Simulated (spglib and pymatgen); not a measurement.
Space group P6/mmm (No. 191); a = 5.0012 Å, b = 5.0012 Å, c = 7.0079 Å, α = 90.00°, β = 90.00°, γ = 120.00°

```json
[
 {"atom": "Lu", "site": "1a", "symmetry": "6/mmm", "x": "0.0000", "y": "0.0000", "z": "0.0000"},
 {"atom": "Lu", "site": "1b", "symmetry": "6/mmm", "x": "0.0000", "y": "0.0000", "z": "0.5000"},
 {"atom": "Fe", "site": "2c", "symmetry": "-6m2", "x": "0.3333", "y": "0.6667", "z": "0.0000"},
 {"atom": "Fe", "site": "6i", "symmetry": "2mm", "x": "0.5000", "y": "0.5000", "z": "0.2858"},
 {"atom": "B", "site": "2d", "symmetry": "-6m2", "x": "0.3333", "y": "0.6667", "z": "0.5000"}
]
```

**Question.** Generate every atomic position in the conventional cell.

**Answer.** 12 atoms, in fractional coordinates:

```json
[
 {"atom": "Lu", "x": "0.0000", "y": "0.0000", "z": "0.0000"},
 {"atom": "Lu", "x": "0.0000", "y": "0.0000", "z": "0.5000"},
 {"atom": "Fe", "x": "0.3333", "y": "0.6667", "z": "0.0000"},
 {"atom": "Fe", "x": "0.6667", "y": "0.3333", "z": "0.0000"},
 {"atom": "Fe", "x": "0.0000", "y": "0.5000", "z": "0.2858"},
 {"atom": "Fe", "x": "0.0000", "y": "0.5000", "z": "0.7142"},
 {"atom": "Fe", "x": "0.5000", "y": "0.0000", "z": "0.2858"},
 {"atom": "Fe", "x": "0.5000", "y": "0.0000", "z": "0.7142"},
 {"atom": "Fe", "x": "0.5000", "y": "0.5000", "z": "0.2858"},
 {"atom": "Fe", "x": "0.5000", "y": "0.5000", "z": "0.7142"},
 {"atom": "B", "x": "0.3333", "y": "0.6667", "z": "0.5000"},
 {"atom": "B", "x": "0.6667", "y": "0.3333", "z": "0.5000"}
]
```

Coordinates from mp-1101759 of the Materials Project (computed, not measured). (spglib and pymatgen; tolerance 0.01 Å.)
